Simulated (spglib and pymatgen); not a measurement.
## BaPbO3 in Pm-3m

Space group Pm-3m (No. 221); a = b = c = 4.362 Å, α = β = γ = 90.00°

| atom | site | symmetry | x | y | z |
|---|---|---|---|---|---|
| Ba | 1b | m-3m | 0.5000 | 0.5000 | 0.5000 |
| Pb | 1a | m-3m | 0.0000 | 0.0000 | 0.0000 |
| O | 3d | 4/mm.m | 0.0000 | 0.0000 | 0.5000 |

### Question
Do the factor-group analysis of the Γ-point phonons.

### Answer
Point group m-3m, 5 atoms in the primitive cell, 15 modes. Γ = 4T1u + T2u. Acoustic: T1u. IR active: 3T1u. Raman active: none. Silent: T2u. (Labels as in phonopy's character tables, standard setting.)

### Question
State what symmetry allows for the dielectric, piezoelectric and elastic tensors.

### Answer
Point group: m-3m
Centre of inversion: yes
Chiral (Sohncke) group: no
Spontaneous polarisation: forbidden
Dielectric tensor: 1 independent; non-zero ε11, ε22, ε33
Piezoelectric tensor: all zero
Elastic tensor: 3 independent; non-zero C11, C12, C13, C22, C23, C33, C44, C55, C66

(Cartesian frame: a along x, b in the xy plane; Voigt indices.)

The structure is the DFT-relaxed one (GGA, GGA+U or r2SCAN) of Materials Project entry mp-21280. (spglib and pymatgen; tolerance 0.01 Å.)
